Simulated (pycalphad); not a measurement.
Source of the numbers: pycalphad with the COST 507 light-alloy database (1999); pressure 1 atm. The data set is of 1999 and partly superseded. Not assessed as a whole: an extrapolation from subsystems, which can miss ternary compounds. Amounts are mole fractions of atoms.

Question: Give the equilibrium state of Mg-1.33Cu-5.58Cr (at.%) at 1050 K.

Answer: liquid, fraction 0.944, with 1.4 Cu, <0.01 Cr at.%; bcc, fraction 0.056, with <0.01 Cu, 99.99 Cr at.%.

Question: Give the equilibrium state of Mg-1.33Cu-5.58Cr (at.%) at 750 K.

Answer: 
```
T = 750.00 K, P = 101325 Pa, N = 1 mol of atoms
G = -30800 J/mol, H = 11989 J/mol, S = 57.05 J/(mol K)  (SER reference)
chemical potentials (J/mol): Mg -30833, Cu -58212, Cr -23719
phase             fraction      x(Mg)      x(Cu)      x(Cr)
HCP_A3              0.9055     0.9995    0.00044   3.26e-05
BCC_A2              0.0558   5.19e-05      1e-14     0.9999
CUMG2               0.0387     0.6667     0.3333       none
```

Database names, with the compositions (at.%) that they take in these runs: CUMG2: Mg 67 Cu 33. BCC_A2 is bcc; HCP_A3 is hcp. An entry "none" or "no" means that the model of the phase leaves that element out.
